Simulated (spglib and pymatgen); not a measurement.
V6GeOs: one structure

V$_{6}$GeOs: cubic, a = 4.7747 Å, b = 4.7747 Å, c = 4.7747 Å, α = 90.00°, β = 90.00°, γ = 90.00°.

Q: Compute d for (233) and (123) and their interplanar angle.

A: d(233) = 1.018 Å, d(123) = 1.276 Å, angle between normals 14.4°; both lie in the zone [3 -3 1].

Q: Give the spacings of the planes (-2 -1 3) and (-2 3 2) and the angle between them.

A: d(-2 -1 3) = 1.276 Å, d(-2 3 2) = 1.158 Å, angle between normals 63.0°; both lie in the zone [-11 -2 -8].

Q: Give the spacings of the planes (0 2 -1) and (3 1 -2) and the angle between them.

A: d(0 2 -1) = 2.135 Å, d(3 1 -2) = 1.276 Å, angle between normals 61.4°; both lie in the zone [-1 -1 -2].

Structure: Materials Project mp-1216437, relaxed with DFT. Worked out with spglib and pymatgen to 0.01 Å.
